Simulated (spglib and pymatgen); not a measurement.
NdBi2BrO4 in P4/mmm

Space group P4/mmm (No. 123); a = 3.9792 Å, b = 3.9792 Å, c = 9.3990 Å, α = 90.00°, β = 90.00°, γ = 90.00°

| atom | site | symmetry | x | y | z |
|---|---|---|---|---|---|
| Nd | 1a | 4/mmm | 0.0000 | 0.0000 | 0.0000 |
| Bi | 2h | 4mm | 0.5000 | 0.5000 | 0.2727 |
| Br | 1b | 4/mmm | 0.0000 | 0.0000 | 0.5000 |
| O | 4i | 2mm. | 0.0000 | 0.5000 | 0.1565 |

The cell is strained by +2 % along [010]; perpendicular directions and fractional coordinates are kept.

Q: Give the symmetry of the changed crystal and its independent sites.

A: Orthorhombic, point group mmm (order 8, from 16), Pearson symbol oP8. Sites in one of the equivalent settings:

Space group Pmmm (No. 47); a = 3.9792 Å, b = 4.0588 Å, c = 9.3990 Å, α = β = γ = 90.00°

```
atom  site  symmetry       x       y       z
----  ----  --------  ------  ------  ------
Nd      1a       mmm  0.0000  0.0000  0.0000
Bi      2t       mm2  0.5000  0.5000  0.2727
Br      1c       mmm  0.0000  0.0000  0.5000
O       2s       mm2  0.5000  0.0000  0.1565
O       2r       mm2  0.0000  0.5000  0.1565
```

The structure is the DFT-relaxed one (GGA, GGA+U or r2SCAN) of Materials Project entry mp-553242. Worked out with spglib and pymatgen to 0.01 Å.
